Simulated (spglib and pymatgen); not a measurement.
This cell was written in a non-standard basis with a shifted origin.

```cif
data_Cd4Sr2
_chemical_formula_sum 'Cd4 Sr2'
_space_group_name_H-M_alt 'P 1'
_space_group_IT_number 1
_cell_length_a 5.07904
_cell_length_b 6.38624
_cell_length_c 9.53180
_cell_angle_alpha 41.731
_cell_angle_beta 57.802
_cell_angle_gamma 66.568
loop_
_space_group_symop_operation_xyz
  'x, y, z'
loop_
_atom_site_label
_atom_site_type_symbol
_atom_site_fract_x
_atom_site_fract_y
_atom_site_fract_z
_atom_site_occupancy
Cd1 Cd 0.93793 0.80399 0.84709 1
Cd2 Cd 0.43793 0.46143 0.01837 1
Cd3 Cd 0.55057 0.80399 0.23445 1
Cd4 Cd 0.05057 0.46143 0.40573 1
Sr1 Sr 0.74425 0.03891 0.42331 1
Sr2 Sr 0.24425 0.22651 0.82951 1
```

### Question
Reduce this cell to its standard setting and name the space group.

### Answer
Orthorhombic, point group mmm, Pearson symbol oI12; the primitive cell holds 6 atoms. Sites, in one of the equivalent choices of origin:

Space group Imma (No. 74); a = 5.0790 Å, b = 8.0659 Å, c = 8.5018 Å, α = 90.00°, β = 90.00°, γ = 90.00°

```json
[
 {"atom": "Sr", "site": "4e", "symmetry": "mm2", "x": "0.0000", "y": "0.2500", "z": "0.4531"},
 {"atom": "Cd", "site": "8h", "symmetry": "m..", "x": "0.0000", "y": "0.5563", "z": "0.1644"}
]
```

Coordinates from mp-677 of the Materials Project (computed, not measured). Worked out with spglib and pymatgen to 0.01 Å.
